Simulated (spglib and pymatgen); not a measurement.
NdNiGe2 in Cmcm

Space group Cmcm (No. 63); a = 4.246 Å, b = 16.666 Å, c = 4.189 Å, α = 90.00°, β = 90.00°, γ = 90.00°

```
atom  site  symmetry       x       y       z
----  ----  --------  ------  ------  ------
Nd      4c       m2m  0.0000  0.1083  0.7500
Ni      4c       m2m  0.0000  0.6824  0.2500
Ge      4c       m2m  0.0000  0.2503  0.2500
Ge      4c       m2m  0.0000  0.5431  0.2500
```

Do the factor-group analysis of the Γ-point phonons.

Point group mmm, 8 atoms in the primitive cell, 24 modes. Γ = 4Ag + 4B1g + 4B3g + 4B1u + 4B2u + 4B3u. Acoustic: B1u + B2u + B3u. IR active: 3B1u + 3B2u + 3B3u. Raman active: 4Ag + 4B1g + 4B3g. Silent: none. (Labels as in phonopy's character tables, standard setting.)

Which tensor components does the point group allow?

Point group: mmm
Centre of inversion: yes
Chiral (Sohncke) group: no
Spontaneous polarisation: forbidden
Dielectric tensor: 3 independent; non-zero ε11, ε22, ε33
Piezoelectric tensor: all zero
Elastic tensor: 9 independent; non-zero C11, C12, C13, C22, C23, C33, C44, C55, C66

(Cartesian frame: a along x, b in the xy plane; Voigt indices.)

Structure: Materials Project mp-5215, relaxed with DFT. Analysis: spglib and pymatgen, 0.01 Å.
